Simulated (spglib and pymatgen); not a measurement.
**Cu$_{2}$Te$_{2}$Pb(ClO$_{3}$)$_{2}$: one structure**

```cif
data_Cl4Cu4O12Pb2Te4
_chemical_formula_sum 'Cu4 Te4 Pb2 Cl4 O12'
_space_group_name_H-M_alt 'P 1'
_space_group_IT_number 1
_cell_length_a 7.32950
_cell_length_b 7.34228
_cell_length_c 8.40460
_cell_angle_alpha 90.000
_cell_angle_beta 96.328
_cell_angle_gamma 90.000
loop_
_space_group_symop_operation_xyz
  'x, y, z'
loop_
_atom_site_label
_atom_site_type_symbol
_atom_site_fract_x
_atom_site_fract_y
_atom_site_fract_z
_atom_site_occupancy
Cu1 Cu 0.63810 0.09050 0.91180 1
Cu2 Cu 0.36190 0.59050 0.08820 1
Cu3 Cu 0.68090 0.60840 0.41250 1
Cu4 Cu 0.31910 0.10840 0.58750 1
Te1 Te 0.12780 0.45840 0.38800 1
Te2 Te 0.87220 0.95840 0.61200 1
Te3 Te 0.64660 0.22920 0.23330 1
Te4 Te 0.35340 0.72920 0.76670 1
Pb1 Pb 0.87360 0.60000 0.93900 1
Pb2 Pb 0.12640 0.10000 0.06100 1
Cl1 Cl 0.44920 0.82430 0.37860 1
Cl2 Cl 0.55080 0.32430 0.62140 1
Cl3 Cl 0.89200 0.84180 0.22830 1
Cl4 Cl 0.10800 0.34180 0.77170 1
O1 O 0.53980 0.47100 0.24220 1
O2 O 0.46020 0.97100 0.75780 1
O3 O 0.14570 0.47480 0.16310 1
O4 O 0.85430 0.97480 0.83690 1
O5 O 0.86830 0.41780 0.37630 1
O6 O 0.13170 0.91780 0.62370 1
O7 O 0.79590 0.25500 0.05790 1
O8 O 0.20410 0.75500 0.94210 1
O9 O 0.19150 0.20870 0.39160 1
O10 O 0.80850 0.70870 0.60840 1
O11 O 0.46290 0.15090 0.06350 1
O12 O 0.53710 0.65090 0.93650 1
```

Question: Find the space group, the conventional cell and the occupied Wyckoff positions.

Answer: Monoclinic, point group 2, Pearson symbol mP26; the primitive cell holds 26 atoms. Sites, in one of the equivalent choices of origin:

Space group P2₁ (No. 4); a = 7.330 Å, b = 7.342 Å, c = 8.405 Å, α = γ = 90.00°, β = 96.33°

```tsv
atom	site	symmetry	x	y	z
Cu	2a	1	0.3619	0.5905	0.0882
Cu	2a	1	0.3191	0.1084	0.5875
Te	2a	1	0.1278	0.4584	0.3880
Te	2a	1	0.6466	0.2292	0.2333
Pb	2a	1	0.1264	0.1000	0.0610
Cl	2a	1	0.5508	0.3243	0.6214
Cl	2a	1	0.1080	0.3418	0.7717
O	2a	1	0.5398	0.4710	0.2422
O	2a	1	0.1457	0.4748	0.1631
O	2a	1	0.8683	0.4178	0.3763
O	2a	1	0.7959	0.2550	0.0579
O	2a	1	0.1915	0.2087	0.3916
O	2a	1	0.4629	0.1509	0.0635
```

The structure is the DFT-relaxed one (GGA, GGA+U or r2SCAN) of Materials Project entry mp-1192807. By spglib and pymatgen, symprec 0.01 Å.
